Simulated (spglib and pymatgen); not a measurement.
```cif
data_In8Ni4Tb10
_chemical_formula_sum 'Tb10 In8 Ni4'
_space_group_name_H-M_alt 'Pbam'
_space_group_IT_number 55
_space_group_name_Hall '-P 2 2ab'
_cell_length_a 8.09061
_cell_length_b 18.10325
_cell_length_c 3.59727
_cell_angle_alpha 90.000
_cell_angle_beta 90.000
_cell_angle_gamma 90.000
loop_
_atom_site_label
_atom_site_type_symbol
_atom_site_symmetry_multiplicity
_atom_site_Wyckoff_symbol
_atom_site_fract_x
_atom_site_fract_y
_atom_site_fract_z
_atom_site_occupancy
Tb1 Tb 2 a 0.00000 0.00000 0.00000 1
Tb2 Tb 4 g 0.24618 0.22192 0.00000 1
Tb3 Tb 4 g 0.11800 0.41238 0.00000 1
In1 In 4 h 0.29431 0.06998 0.50000 1
In2 In 4 h 0.42912 0.34784 0.50000 1
Ni1 Ni 4 h 0.02380 0.30408 0.50000 1
```

Question: Decompose the zone-centre vibrations into irreducible representations and say which are IR or Raman active.

Answer: Point group mmm, 22 atoms in the primitive cell, 66 modes. Γ = 10Ag + 10B1g + 5B2g + 5B3g + 6Au + 6B1u + 12B2u + 12B3u. Acoustic: B1u + B2u + B3u. IR active: 5B1u + 11B2u + 11B3u. Raman active: 10Ag + 10B1g + 5B2g + 5B3g. Silent: 6Au. (Labels as in phonopy's character tables, standard setting.)

Coordinates from mp-1191784 of the Materials Project (computed, not measured). By spglib and pymatgen, symprec 0.01 Å.
